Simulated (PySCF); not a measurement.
Gas-phase reaction: 2 HOI = I2 + O + H2O

Method: PySCF energies plus ideal-gas RRHO corrections (1 bar). † marks an energy on the PBE0/def2-TZVP geometry and frequencies; other levels use their own. MP2 and CCSD(T) freeze the core. Open shells (unrestricted): O (multiplicity 3); the rest are closed-shell singlets. Spin-orbit splitting is ignored; it lowers the true energy and changes the entropy of O. I: scalar-relativistic def2 core potential, no spin-orbit coupling. MP2 isn't extrapolated to the basis-set limit. CCSD(T) isn't extrapolated to the basis-set limit.

PBE/def2-SVP gives ΔH°(298 K) = 222 kJ.

Task: What do CCSD(T)/def2-TZVPP†, LDA/def2-TZVP†, MP2/def2-TZVPP† give?

Result: CCSD(T)/def2-TZVPP†: 174 kJ; LDA/def2-TZVP†: 322 kJ; MP2/def2-TZVPP†: 196 kJ. For scale, ΔH°(298 K) is 222 kJ at this level, 194 kJ at ωB97M-V/def2-TZVP†, and runs from -63 to 544 kJ over the 18 levels computed († marks an energy on the PBE0/def2-TZVP geometry).
